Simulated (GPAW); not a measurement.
## STM contrast on 1T-HgClI monolayer

What would a tunnelling microscope show on 1T-HgClI monolayer?

Method: GPAW, PAW setups; layer in a repeated cell with vacuum, relaxation of atoms and in-plane cell, in the first sound run; inputs show where later runs differ, in GPAW 26.7.0.

### 1. Set-up

The cell holds 3 atoms: 1 I, 1 Hg and 1 Cl. Cell: a = 3.451 Å, b = 3.451 Å, c = 20.906 Å, α = 90.0°, β = 90.0°, γ = 120.0°. Vacuum lies along c.

As a file:

```cif
data_structure
_symmetry_space_group_name_H-M 'P 1'
_symmetry_Int_Tables_number 1
_cell_length_a 3.4508
_cell_length_b 3.4508
_cell_length_c 20.9056
_cell_angle_alpha 90.000
_cell_angle_beta 90.000
_cell_angle_gamma 120.000
_cell_volume 215.59
loop_
_atom_site_label
_atom_site_type_symbol
_atom_site_fract_x
_atom_site_fract_y
_atom_site_fract_z
_atom_site_occupancy
I1 I 0.66667 0.33333 0.43051 1
Hg2 Hg 0.00000 0.00000 0.51510 1
Cl3 Cl 0.33333 0.66667 0.56949 1
```

### 2. Relaxing the atoms

The atoms are relaxed first, since the surface dipole, and with it the work function, follows the positions of the outer layers.

Input file run.py:

```python
import json
import numpy as np
from ase import Atoms
from ase.filters import FrechetCellFilter
from ase.optimize import BFGS
from gpaw import GPAW, PW

slab = Atoms(
    ['I', 'Hg', 'Cl'],
    positions=[
        [1.72541, 0.99616, 9.00000],
        [0.00000, 0.00000, 10.76848],
        [-0.00000, 1.99233, 11.90561]],
    cell=[[3.45081, 0.0, 0.0], [-1.72541, 2.98849, 0.0], [0.0, 0.0, 20.9056]],
    pbc=[True, True, True])

slab.calc = GPAW(mode=PW(600), xc='PBE', kpts={'size': (9, 9, 1), 'gamma': True},
                 occupations={'name': 'fermi-dirac', 'width': 0.05}, nbands='160%',
                 convergence={'density': 1e-05}, maxiter=200,
                 symmetry={'tolerance': 1e-3}, txt='slab.txt')
result = {}
# The in-plane cell is free; stress needs a cell that repeats along all three vectors
path = []
opt = BFGS(FrechetCellFilter(slab, mask=[1, 1, 0, 0, 0, 1]), maxstep=0.2)
opt.attach(lambda: path.append((slab.get_potential_energy(), slab.positions.tolist(), slab.get_forces().tolist())))
result['relaxed'] = bool(opt.run(fmax=0.02, steps=45))
result['path'] = path
result['cell'] = slab.cell.tolist()
print('in-plane lattice', slab.cell.cellpar().round(4)[[0, 1, 5]])
energy = slab.get_potential_energy()
fermi = slab.calc.get_fermi_level()
v = slab.calc.get_electrostatic_potential().mean((0, 1)) - fermi
n = slab.calc.get_pseudo_density().mean((0, 1))
L = slab.cell[2, 2]
z = np.arange(len(v)) * L / len(v)
low, high = slab.positions[:, 2].min(), slab.positions[:, 2].max()
below, above = np.interp([low - 6.8, high + 6.8], z, v)
slopes = [np.interp(x, z, np.gradient(v, z)) for x in (low - 6.8, high + 6.8)]
eps = np.array([[slab.calc.get_eigenvalues(k, s) for k in range(len(slab.calc.get_ibz_k_points()))]
                for s in range(slab.calc.get_number_of_spins())]) - fermi
top, bottom = eps[eps < 0].max(), eps[eps > 0].min()
dipole = slab.get_dipole_moment()[2]
print(f'energy {energy:.4f} eV, Fermi level {fermi:.4f} eV, dipole {dipole:.5f} e A')
print(f'potential 6.8 A off the faces, from the Fermi level: lower {below:.4f} eV, upper {above:.4f} eV')
print(f'slope of the potential there: lower {slopes[0]:.5f}, upper {slopes[1]:.5f} eV/A')
print(f'nearest levels on the mesh: {top:.4f} and {bottom:.4f} eV')
print('magnetic moment', round(slab.get_magnetic_moment(), 3))
result.update(energy=energy, fermi=fermi, dipole=dipole, below=below, above=above, slopes=slopes, edges=[top, bottom],
              z=z.tolist(), v=v.tolist(), n=n.tolist(), positions=slab.positions.tolist(),
              forces=slab.get_forces(apply_constraint=False).tolist(), moments=slab.get_magnetic_moments().tolist())
json.dump(result, open('result.json', 'w'))
```

The run is started by

```sh
> OMP_NUM_THREADS=1 OPENBLAS_NUM_THREADS=1 python run.py
```

Output:

```text
Step          Energy          fmax
BFGS:    0       -1.012273        7.917185
BFGS:    1       -3.287342        4.880391
BFGS:    2       -4.944377        1.920463
BFGS:    3       -5.275550        0.863000
BFGS:    4       -5.346271        0.374279
BFGS:    5       -5.358569        0.391111
BFGS:    6       -5.368744        0.432160
BFGS:    7       -5.389421        0.431005
BFGS:    8       -5.416373        0.362460
BFGS:    9       -5.439011        0.221884
BFGS:   10       -5.446208        0.104056
BFGS:   11       -5.446891        0.089395
BFGS:   12       -5.447059        0.070979
BFGS:   13       -5.447281        0.041636
BFGS:   14       -5.447493        0.013115
in-plane lattice [  4.21   4.21 120.  ]
energy -5.4475 eV, Fermi level -2.9560 eV, dipole -0.08632 e A
potential 6.8 A off the faces, from the Fermi level: lower 5.5157 eV, upper 5.7171 eV
slope of the potential there: lower -0.04874, upper -0.04871 eV/A
nearest levels on the mesh: -0.8444 and 0.7941 eV
magnetic moment 0.0
```

Elapsed: 30 min, on 1 thread of Arm Neoverse N1, shared host; peak memory 0.63 GiB.

This step gave:

| Quantity | Value |
| --- | --- |
| dipole along the normal | -0.08632 e·Å |
| levels nearest the Fermi level on the mesh | -0.8444, 0.7941 eV from the Fermi level |

The electrostatic potential energy of an electron (without an applied field's), less the Fermi level, planar mean by z:

```tsv
z (Å)	electrostatic potential energy of an electron (without an applied field's), less the Fermi level, planar mean (eV)
0.0	5.62
0.5	5.59
1.0	5.57
1.5	5.55
2.0	5.52
2.5	5.50
3.0	5.47
3.5	5.45
4.0	5.42
4.5	5.40
5.0	5.37
5.5	5.35
6.0	5.32
6.5	5.26
7.0	5.09
7.5	4.44
8.0	1.75
8.5	-7.01
9.0	-13.2
9.5	-4.07
10.0	-2.08
10.5	-8.61
11.0	-7.20
11.5	-2.60
12.0	-8.60
12.5	-0.983
13.0	4.58
13.5	5.71
14.0	5.90
14.5	5.92
15.0	5.90
15.5	5.88
16.0	5.86
16.5	5.83
17.0	5.81
17.5	5.78
18.0	5.76
18.5	5.74
19.0	5.71
19.5	5.69
20.0	5.66
20.5	5.64
```

Pseudo valence density, planar mean against z:

```tsv
z (Å)	pseudo valence density, planar mean (e/Å³)
5.5	1.1e-4
6.0	4.7e-4
6.5	0.00209
7.0	0.00918
7.5	0.0390
8.0	0.143
8.5	0.238
9.0	0.150
9.5	0.288
10.0	0.332
10.5	1.03
11.0	0.851
11.5	0.376
12.0	0.315
12.5	0.275
13.0	0.0877
13.5	0.0171
14.0	0.00320
14.5	6.2e-4
15.0	1.2e-4
```

The relaxation lowered the energy of the cell by 4.44 eV (energies extrapolated to zero smearing; the optimiser's log prints free energies). The largest force left on a free atom is 0.010 eV/Å.

### 3. The slab's potential

The work function is the vacuum plateau of the electrostatic potential less the Fermi level; a dipole layer lets the two faces have plateaus of their own.

This step: GPAW, PAW setups; slab in vacuum (GPAW 26.7.0).

The cell differs from the one that the last finished run ended in (c 20.906 → 21.172 Å).

Input file run.py:

```python
import json
import numpy as np
from ase import Atoms
from ase.dft.stm import STM
from gpaw import GPAW, PW

slab = Atoms(
    ['I', 'Hg', 'Cl'],
    positions=[
        [2.10502, 1.21533, 9.00000],
        [-0.00000, -0.00000, 10.79079],
        [0.00000, 2.43067, 12.17149]],
    cell=[[4.21003, 0.0, 0.0], [-2.10502, 3.646, 0.0], [0.0, 0.0, 21.1715]],
    pbc=[True, True, False])

slab.calc = GPAW(mode=PW(400), xc='PBE', kpts={'size': (9, 9, 1), 'gamma': True},
                 occupations={'name': 'fermi-dirac', 'width': 0.05}, nbands='160%',
                 convergence={'density': 1e-05}, maxiter=200,
                 poissonsolver={'dipolelayer': 'xy'},
                 symmetry={'tolerance': 1e-3}, txt='slab.txt')
result = {}
energy = slab.get_potential_energy()
fermi = slab.calc.get_fermi_level()
v = slab.calc.get_electrostatic_potential().mean((0, 1)) - fermi
n = slab.calc.get_pseudo_density().mean((0, 1))
L = slab.cell[2, 2]
z = np.arange(len(v)) * L / len(v)
low, high = slab.positions[:, 2].min(), slab.positions[:, 2].max()
below, above = np.interp([low - 6.8, high + 6.8], z, v)
slopes = [np.interp(x, z, np.gradient(v, z)) for x in (low - 6.8, high + 6.8)]
eps = np.array([[slab.calc.get_eigenvalues(k, s) for k in range(len(slab.calc.get_ibz_k_points()))]
                for s in range(slab.calc.get_number_of_spins())]) - fermi
top, bottom = eps[eps < 0].max(), eps[eps > 0].min()
dipole = slab.get_dipole_moment()[2]
print(f'energy {energy:.4f} eV, Fermi level {fermi:.4f} eV, dipole {dipole:.5f} e A')
print(f'potential 6.8 A off the faces, from the Fermi level: lower {below:.4f} eV, upper {above:.4f} eV')
print(f'slope of the potential there: lower {slopes[0]:.5f}, upper {slopes[1]:.5f} eV/A')
print(f'nearest levels on the mesh: {top:.4f} and {bottom:.4f} eV')
print('magnetic moment', round(slab.get_magnetic_moment(), 3))
result.update(energy=energy, fermi=fermi, dipole=dipole, below=below, above=above, slopes=slopes, edges=[top, bottom],
              z=z.tolist(), v=v.tolist(), n=n.tolist(), positions=slab.positions.tolist(),
              forces=slab.get_forces(apply_constraint=False).tolist(), moments=slab.get_magnetic_moments().tolist())

# Images need the states of the whole zone, up to time reversal
slab.calc = slab.calc.fixed_density(symmetry={'point_group': False}, txt='states.txt', nbands='220%',
                                    convergence={'bands': 'CBM+0.8'})
stm = STM(slab)
result['stm'] = []
for bias in [-0.5, 0.5]:
    height = high + 3.5
    current = stm.get_averaged_current(bias, height)
    x, y, h = stm.scan(bias, current)
    i, f = divmod(height / L * stm.ldos.shape[2], 1)
    I = abs((1 - f) * stm.ldos[:, :, int(i)] + f * stm.ldos[:, :, int(i) + 1])
    print(f'bias {bias} V: mean current at 3.5 A {current:.4e}, corrugation {np.ptp(h):.4f} A')
    result['stm'].append(dict(bias=bias, current=current, h=(h - high).tolist(), I=I.tolist()))
json.dump(result, open('result.json', 'w'))
```

Output:

```text
energy -5.3609 eV, Fermi level -3.0034 eV, dipole -0.06670 e A
potential 6.8 A off the faces, from the Fermi level: lower 5.2399 eV, upper 6.0268 eV
slope of the potential there: lower -0.00002, upper 0.00004 eV/A
nearest levels on the mesh: -0.8468 and 0.7962 eV
magnetic moment 0.0
bias -0.5 V: mean current at 3.5 A 0.0000e+00, corrugation 0.0000 A
bias 0.5 V: mean current at 3.5 A 0.0000e+00, corrugation 0.0000 A
```

Wall time 4.9 min (1 thread); peak memory 0.47 GiB.

This step gave:

- dipole along the normal: -0.06670 e·Å
- levels nearest the Fermi level on the mesh: -0.8468, 0.7962 eV from the Fermi level
- upper work function: 6.027 eV
- lower work function: 5.240 eV
- upper ionisation energy: 6.874 eV

Table of electrostatic potential energy of an electron (without an applied field's), less the Fermi level, planar mean by z:

```tsv
z (Å)	electrostatic potential energy of an electron (without an applied field's), less the Fermi level, planar mean (eV)
0.0	5.63
0.5	5.24
1.0	5.24
1.5	5.24
2.0	5.24
2.5	5.24
3.0	5.24
3.5	5.24
4.0	5.24
4.5	5.24
5.0	5.24
5.5	5.24
6.0	5.23
6.5	5.21
7.0	5.10
7.5	4.61
8.0	2.57
8.5	-4.78
9.0	-13.6
9.5	-5.77
10.0	-1.60
10.5	-7.36
11.0	-8.45
11.5	-2.72
12.0	-7.54
12.5	-3.03
13.0	4.06
13.5	5.66
14.0	5.95
14.5	6.01
15.0	6.02
15.5	6.03
16.0	6.03
16.5	6.03
17.0	6.03
17.5	6.03
18.0	6.03
18.5	6.03
19.0	6.03
19.5	6.03
20.0	6.03
20.5	6.03
21.0	5.83
```

Table of pseudo valence density, planar mean by z:

```tsv
z (Å)	pseudo valence density, planar mean (e/Å³)
5	1.8e-5
6	3.7e-4
7	0.00717
8	0.114
9	0.139
10	0.300
11	1.02
12	0.337
13	0.116
14	0.00441
15	1.7e-4
16	5.5e-6
```

The layer is gapped, so the Fermi level lies somewhere inside the gap, set by smearing and numerics, and these work functions are no property of the material; the band edges below the vacuum level are. The potential is flat to 4.1e-5 eV/Å where it is read, so the vacuum is wide enough. At -0.5 and 0.5 V the search found no usable constant-current contour near the set height, since the window lies inside the gap and carries no current, so the printed corrugation is no image; it is left out.

### 4. What came out

| Property | Result |
| --- | --- |
| work function, upper and lower face (Fermi level placed in the gap by the smearing) | 6.027 and 5.240 eV |
| ionisation energy from the upper face (highest filled level on the mesh) | 6.87 eV |
| electron affinity from the upper face (lowest empty Kohn-Sham level on the mesh) | 5.23 eV |
| dipole along the normal | -0.0667 e Å |

What this shows: With plane waves and PBE the ionisation energy from the upper face is 6.87 eV and the Kohn-Sham electron affinity 5.23 eV. The two faces differ by 0.79 eV, the step that the slab's dipole makes (e p/(ε0 A) gives 0.79 eV), so the dipole layer is needed. The levels nearest the Fermi level on the mesh lie 1.64 eV apart, so the slab is gapped there: the smearing puts the Fermi level inside the gap, and from either face the ionisation energy is the work function plus 0.85 eV. Both are Kohn-Sham levels on the mesh, and semilocal gaps are too small, so the affinity tends to come out too large and the ionisation energy too small. The starting lattice was a guess from atomic radii; the relaxation moved it by 22 %. With elements this heavy, spin-orbit coupling can move band edges by tenths of an eV. The relaxation of atoms and cell ran in a fully periodic cell without the dipole layer, so the atoms of this polar layer felt a small spurious field. The layer's cell and atoms come from the relaxation; spin-orbit coupling and temperature are left out.

[Logs are printed without paths, hosts, clocks, repeated set-up lines and the standing remarks that a program may print on its own settings, such as how far it seeks lower states.]

[Hosts, paths, dates, database ids (printed as entryN), source tags and the programs' standing remarks are cut or masked in the printed files.]
